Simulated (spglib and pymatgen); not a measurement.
Space group Imm2 (No. 44); a = 4.011 Å, b = 4.338 Å, c = 18.123 Å, α = 90.00°, β = 90.00°, γ = 90.00°

```tsv
atom	site	symmetry	x	y	z
Pr	2a	mm2	0.0000	0.0000	0.9995
Pr	2b	mm2	0.5000	0.0000	0.1849
Pr	2b	mm2	0.0000	0.5000	0.3184
Si	2b	mm2	0.5000	0.0000	0.3668
Si	2b	mm2	0.0000	0.5000	0.1385
Si	2a	mm2	0.0000	0.0000	0.5585
Ni	2a	mm2	0.0000	0.0000	0.4333
```

Question: Compute the powder pattern for Co Kα radiation (λ = 1.79026 Å).

Answer: Simulated powder pattern, Co Kα, λ = 1.79026 Å (kinematic, ideal powder, no thermal factors, no anomalous dispersion; the 30 strongest lines at most, above 1 %, up to 2θ = 90°):

| 2θ (°) | I/Imax (%) | hkl |
|---|---|---|
| 11.34 | 3.1 | (002) |
| 24.50 | 14 | (011) |
| 29.43 | 7.4 | (013) |
| 31.08 | 53 | (103) |
| 34.48 | 19 | (006) |
| 35.39 | 3.8 | (110) |
| 37.28 | 100 | (112) |
| 37.55 | 61 | (015) |
| 42.51 | 22 | (114) |
| 48.60 | 17 | (107) |
| 48.75 | 24 | (020) |
| 50.24 | 8.8 | (116) |
| 53.02 | 19 | (200) |
| 58.95 | 18 | (123) |
| 59.23 | 3.0 | (211) |
| 59.66 | 13 | (109) |
| 59.80 | 12 | (118) |
| 61.07 | 7.8 | (026) |
| 64.79 | 6.5 | (206) |
| 66.77 | 23 | (215) |
| 71.07 | 12 | (0 1 11) |
| 71.30 | 11 | (127) |
| 74.87 | 14 | (220) |
| 80.53 | 11 | (129) |
| 83.43 | 10 | (132) |
| 83.59 | 6.5 | (035) |
| 85.11 | 6.5 | (226) |
| 85.65 | 3.0 | (1 0 13) |
| 86.58 | 3.3 | (303) |
| 86.80 | 3.0 | (134) |

Coordinates from mp-1219833 of the Materials Project (computed, not measured). Analysis: spglib and pymatgen, 0.01 Å.
